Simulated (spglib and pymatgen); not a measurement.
# CoBiO₃ structure problem

```
CELL_PARAMETERS angstrom
      3.72444     0.00000     0.00000
      0.00000     3.72444     0.00000
      0.00000     0.00000     4.02083
ATOMIC_POSITIONS crystal
  Co 0.50000 0.50000 0.62281
  Bi 0.00000 0.00000 0.05096
  O  0.50000 0.00000 0.69608
  O  0.00000 0.50000 0.69608
  O  0.50000 0.50000 0.16257
```

Task: Give the reciprocal lattice vectors (with 2π) and the volume of the Brillouin zone.

Result: rows in 1/Å:
```
1.6870  0.0000  0.0000
0.0000  1.6870  0.0000
0.0000  0.0000  1.5627
```

Zone volume 4.447 Å⁻³.

Task: How many irreducible k-points remain of a Γ-centred 10×10×8 mesh, with time reversal?

Result: 105 of 800.

Coordinates from mp-545522 of the Materials Project (computed, not measured). Analysis: spglib and pymatgen, 0.01 Å.
